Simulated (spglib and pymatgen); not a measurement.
Total pair distribution g(r) of the ideal crystal, all pairs weighted alike, broadened by a Gaussian of σ = 0.08 Å:

```
r (Å) | g(r)
      1.6 |  0.00
      1.7 | # 0.05
      1.8 | ######## 0.64
      1.9 | ##################### 1.74
      2.0 | ############ 1.01
      2.1 | #### 0.34
      2.2 | ############# 1.05
      2.3 | ############# 1.06
      2.4 | ##### 0.37
      2.5 | ############ 0.97
      2.6 | ####################### 1.89
      2.7 | ########################### 2.23
      2.8 | ###################### 1.79
      2.9 | ############## 1.14
      3.0 | ####### 0.55
      3.1 | ########### 0.89
      3.2 | ##################### 1.68
      3.3 | ################ 1.29
      3.4 | ######## 0.69
      3.5 | ################ 1.28
      3.6 | ############# 1.02
      3.7 | ### 0.22
      3.8 | ### 0.24
      3.9 | ###### 0.50
      4.0 | ############# 1.03
      4.1 | ############# 1.10
      4.2 | ######## 0.65
      4.3 | ##### 0.39
      4.4 | ####### 0.60
      4.5 | #################### 1.62
      4.6 | ############################## 2.44
      4.7 | ##################### 1.69
      4.8 | ########## 0.79
      4.9 | ############ 0.95
      5.0 | ############ 0.99
      5.1 | ########## 0.83
      5.2 | ####### 0.58
      5.3 | ####### 0.59
      5.4 | ############ 0.94
      5.5 | ######### 0.75
      5.6 | ######## 0.65
      5.7 | ################## 1.49
      5.8 | ############################ 2.27
      5.9 | ################### 1.57
      6.0 | ######### 0.71
```

To which candidate does the pair distribution belong?
A) Sr2CdWO6, I4/m (No. 87), a = b = 5.7205 Å, c = 8.3457 Å, α = β = γ = 90.00°
B) Sr2CaWO6, I4/m (No. 87), a = b = 5.8345 Å, c = 8.4487 Å, α = β = γ = 90.00°
C) Ba2SrWO6, R-3, hexagonal axes (No. 148), a = b = 6.2177 Å, c = 14.9048 Å, α = β = 90.00°, γ = 120.00°
D) Sr2ZnWO6, I4/m (No. 87), a = b = 5.6623 Å, c = 8.1617 Å, α = β = γ = 90.00°

A, Sr2CdWO6, I4/m (No. 87), a = b = 5.7205 Å, c = 8.3457 Å, α = β = γ = 90.00°

Other candidates: Ba2SrWO6, DFT-relaxed, Materials Project mp-19078; Sr2CaWO6, DFT-relaxed, Materials Project mp-1078671; Sr2ZnWO6, DFT-relaxed, Materials Project mp-1079778.

Structure: Materials Project mp-18757, relaxed with DFT. Analysis: spglib and pymatgen, 0.01 Å.
